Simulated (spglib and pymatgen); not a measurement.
Input:

```
CELL_PARAMETERS angstrom
     -4.87722     4.87722     4.87722
      4.87722    -4.87722     4.87722
      4.87722     4.87722    -4.87722
ATOMIC_POSITIONS crystal
  Hg 0.94291 0.19291 0.75000
  Hg 0.55709 0.30709 0.25000
  Hg 0.75000 0.94291 0.19291
  Hg 0.25000 0.55709 0.30709
  Hg 0.19291 0.75000 0.94291
  Hg 0.30709 0.25000 0.55709
  Te 0.50000 0.00000 0.95068
  Te 0.54932 0.54932 0.54932
  Te 0.00000 0.95068 0.50000
  Te 0.95068 0.50000 0.00000
  Br 0.50000 0.00000 0.47562
  Br 0.02438 0.02438 0.02438
  Br 0.00000 0.47562 0.50000
  Br 0.47562 0.50000 0.00000
```

Determine the space group and list the independent atoms.

Cubic, point group 23, Pearson symbol cI28; the primitive cell holds 14 atoms. Sites, in one of the equivalent choices of origin:

Space group I2₁3 (No. 199); a = b = c = 9.7544 Å, α = β = γ = 90.00°

```tsv
atom	site	symmetry	x	y	z
Hg	12b	2..	0.0000	0.2500	0.3071
Te	8a	.3.	0.2747	0.2747	0.2747
Br	8a	.3.	0.0122	0.0122	0.0122
```

The structure is the DFT-relaxed one (GGA, GGA+U or r2SCAN) of Materials Project entry mp-27853. By spglib and pymatgen, symprec 0.01 Å.
